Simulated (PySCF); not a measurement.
Gas-phase reaction: ZnH₂ + 2 H₂O → Zn(OH)₂ + 2 H₂

Energies from PySCF (xtb for GFN2), thermal terms from the rigid-rotor harmonic-oscillator model, ideal gas at 1 bar. † marks an energy on the PBE0/def2-TZVP geometry and frequencies; other levels use their own. MP2 and CCSD(T) freeze the core. 6-31G* has spherical d functions here. All species are closed-shell singlets. Zn: all electrons, no relativistic terms. ZnH₂, Zn(OH)₂: computed as isolated molecules; such fragments, hydroxides, amides, oligomers or adducts are transient or little studied in the gas. MP2 isn't extrapolated to the basis-set limit. CCSD(T) isn't extrapolated to the basis-set limit. Warning, point group unlike the PBE0 one: Zn(OH)₂ (GFN2-xTB).

```
level                ΔH°(298 K), kJ
-------------------  --------------
CCSD(T)/def2-SVP†               ___
CCSD(T)/def2-TZVPP†             ___
GFN2-xTB                        ___
HF/6-31G*                       -95
MP2/def2-SVP†                   -57
MP2/def2-TZVPP†                 -68
PBE/def2-SVP                    -64
PBE/def2-TZVP†                  -62
PBE0/def2-QZVP†                 -44
r2SCAN/def2-TZVP†               -72
ωB97X-V/def2-TZVP†              ___
```

### Question
What belongs in the gaps?

### Answer

- CCSD(T)/def2-SVP†, ΔH°(298 K), kJ: -43
- CCSD(T)/def2-TZVPP†, ΔH°(298 K), kJ: -54
- GFN2-xTB, ΔH°(298 K), kJ: 116
- ωB97X-V/def2-TZVP†, ΔH°(298 K), kJ: -62
